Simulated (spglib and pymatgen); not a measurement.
**ScCoP in Pnma**

Space group Pnma (No. 62); a = 6.265 Å, b = 3.789 Å, c = 6.935 Å, α = 90.00°, β = 90.00°, γ = 90.00°

```tsv
atom	site	symmetry	x	y	z
Sc	4c	.m.	0.0105	0.2500	0.8114
Co	4c	.m.	0.1504	0.2500	0.4382
P	4c	.m.	0.2820	0.2500	0.1135
```

Task: Generate every atomic position in the conventional cell.

Result: 12 atoms, in fractional coordinates:

```tsv
atom	x	y	z
Sc	0.0105	0.2500	0.8114
Sc	0.4895	0.7500	0.3114
Sc	0.5105	0.2500	0.6886
Sc	0.9895	0.7500	0.1886
Co	0.1504	0.2500	0.4382
Co	0.3496	0.7500	0.9382
Co	0.6504	0.2500	0.0618
Co	0.8496	0.7500	0.5618
P	0.2180	0.7500	0.6135
P	0.2820	0.2500	0.1135
P	0.7180	0.7500	0.8865
P	0.7820	0.2500	0.3865
```

Structure: Materials Project mp-1103160, relaxed with DFT. Analysis: spglib and pymatgen, 0.01 Å.
